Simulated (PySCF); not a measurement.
Gas-phase reaction: GeCl₂ + 2 GeH₃Cl ⇌ 2 GeH₂Cl₂ + GeH₂

Energies from PySCF (xtb for GFN2), thermal terms from the rigid-rotor harmonic-oscillator model, ideal gas at 1 bar. † marks an energy on the PBE0/def2-TZVP geometry and frequencies; other levels use their own. 6-31G* has spherical d functions here. All species are closed-shell singlets. B3LYP is the form with VWN-RPA correlation. Ge: all electrons, no relativistic terms. GeH₂: computed as isolated molecules; such fragments, hydroxides, amides, oligomers or adducts are transient or little studied in the gas. The harmonic model lacks anharmonicity and excited electronic states, which grow with temperature; levels with a mode under 35 cm⁻¹ are left out.

ΔH° and ΔS° at 298 K: B3LYP/6-31G* 129 kJ, -1 J/K; B3LYP/def2-TZVP† 128 kJ, -1 J/K; GFN2-xTB 133 kJ, 2 J/K.

### Question
With the heat capacities included, give log10 K (1 bar) at 600, 1400, 1600, 1800, 2000 K from B3LYP/6-31G*, B3LYP/def2-TZVP†, GFN2-xTB.

### Answer
```
T (K)  B3LYP/6-31G*  B3LYP/def2-TZVP†  GFN2-xTB
-----  ------------  ----------------  --------
600           -11.2             -11.1     -11.4
1400           -4.7              -4.6      -4.6
1600           -4.1              -4.0      -3.9
1800           -3.6              -3.6      -3.4
2000           -3.2              -3.2      -3.0
```
